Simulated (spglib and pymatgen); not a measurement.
```
CELL_PARAMETERS angstrom
      7.25403     0.00000     0.00000
      0.00000     7.07808     0.00000
      0.00000     0.00000     5.53240
ATOMIC_POSITIONS crystal
  Tm 0.47325 0.75000 0.35461
  Tm 0.52675 0.25000 0.64539
  Tm 0.02675 0.25000 0.85461
  Tm 0.97325 0.75000 0.14539
  Ge 0.11977 0.75000 0.64280
  Ge 0.88023 0.25000 0.35720
  Ge 0.38023 0.25000 0.14280
  Ge 0.61977 0.75000 0.85720
  Pd 0.31595 0.55122 0.91426
  Pd 0.68405 0.44878 0.08574
  Pd 0.18405 0.44878 0.41426
  Pd 0.81595 0.55122 0.58574
  Pd 0.81595 0.94878 0.58574
  Pd 0.18405 0.05122 0.41426
  Pd 0.68405 0.05122 0.08574
  Pd 0.31595 0.94878 0.91426
```

Problem. Compute the reciprocal basis b1, b2, b3 (a_i·b_j = 2π δ_ij).

Solution. rows in 1/Å:
```
0.8662  0.0000  0.0000
0.0000  0.8877  0.0000
0.0000  0.0000  1.1357
```

Zone volume 0.8732 Å⁻³.

Problem. How many irreducible k-points remain of a Γ-centred 3×3×4 mesh, with time reversal?

Solution. 12 of 36.

Coordinates from mp-1189166 of the Materials Project (computed, not measured). (spglib and pymatgen; tolerance 0.01 Å.)
